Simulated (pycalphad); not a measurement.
Source of the numbers: pycalphad with the COST 507 light-alloy database (1999); pressure 1 atm. The data set is of 1999 and partly superseded. Phase fractions are per mole of atoms.

Problem. Give the equilibrium state of Al-33.99Mn-1.054Fe (wt.%) at 502 °C.

Solution. AL4MN, fraction 0.859, with 32.5 Mn, 1.2 Fe wt.%; AL11MN4, fraction 0.141, with 42.5 Mn, 0.03 Fe wt.%.

Problem. Give the equilibrium state of Al-33.99Mn-1.054Fe (wt.%) at 927 °C.

Solution. AL11MN4, fraction 0.545, with 42.2 Mn, 0.31 Fe wt.%; LIQUID, fraction 0.455, with 23.0 Mn, 2.0 Fe wt.%.

Database names, with the compositions (at.%) that they take in these runs: AL11MN4: Al 73 Mn 26; AL4MN: Al 80 Mn 19 Fe 1.
